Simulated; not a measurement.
Time series of an NVE run of Si (diamond structure), cell Si64, with the crystal as the starting point [in the run: it stayed crystalline; density 2.19 g/cm³, volume +6 % from the start crystal's]. Computed with PBE (plane waves, PAW). Free energies are counted from the first row's. On the run's last frame a denser k-mesh moved the forces by 0.041 eV/Å rms, the static pressure by -0.49 GPa and the free energy by -100 meV/atom, which is about how far such values are converged.

| t (fs) | F − F0 (eV) | E_kin (eV) | P (GPa) |
|---|---|---|---|
| 0.0 | 0.000 | 5.985 | -1.38 |
| 180.0 | -0.951 | 6.929 | -1.62 |
| 360.0 | -1.156 | 7.136 | -1.58 |
| 540.0 | -0.388 | 6.372 | -1.57 |
| 720.0 | -1.593 | 7.571 | -1.59 |
| 900.0 | -0.532 | 6.513 | -1.58 |
| 1080.0 | -0.219 | 6.201 | -1.50 |
| 1260.0 | -2.046 | 8.020 | -1.86 |
| 1440.0 | -0.459 | 6.442 | -1.32 |
| 1620.0 | -1.238 | 7.217 | -1.69 |
| 1800.0 | -0.892 | 6.871 | -1.71 |
| 1980.0 | -0.562 | 6.540 | -1.74 |
| 2160.0 | -0.328 | 6.311 | -1.70 |
| 2340.0 | -0.365 | 6.348 | -1.72 |
| 2520.0 | -0.593 | 6.576 | -1.52 |
| 2700.0 | -1.212 | 7.190 | -1.30 |
| 2880.0 | -0.794 | 6.773 | -1.53 |
| 3060.0 | -1.126 | 7.104 | -1.39 |
| 3240.0 | -1.453 | 7.430 | -1.58 |
| 3420.0 | -0.329 | 6.315 | -1.16 |
| 3600.0 | -1.258 | 7.235 | -1.58 |
| 3780.0 | -0.990 | 6.969 | -1.44 |
| 3960.0 | -1.088 | 7.067 | -1.58 |
| 4140.0 | -0.796 | 6.774 | -1.72 |
| 4320.0 | -0.755 | 6.736 | -1.43 |
| 4500.0 | -0.861 | 6.839 | -1.43 |
| 4680.0 | -0.868 | 6.849 | -1.36 |
| 4860.0 | -1.048 | 7.029 | -1.39 |
| 5040.0 | -0.894 | 6.875 | -1.50 |
| 5220.0 | -0.332 | 6.315 | -1.61 |
| 5400.0 | -0.529 | 6.509 | -1.88 |
| 5580.0 | -0.815 | 6.797 | -1.57 |
| 5760.0 | -0.521 | 6.508 | -1.74 |
| 5940.0 | -0.794 | 6.778 | -1.53 |

Question: Estimate the mean temperature and pressure of the run and judge its energy conservation.

Answer: With 3N − 3 = 189 degrees of freedom, T = 2⟨E_kin⟩/((3N − 3)k_B) = 830 ± 1 K over all steps; mean pressure -1.53 ± 0.02 GPa; F + E_kin drifts by 0.00 meV/atom per ps, negligible against the kinetic energy of 107 meV/atom.
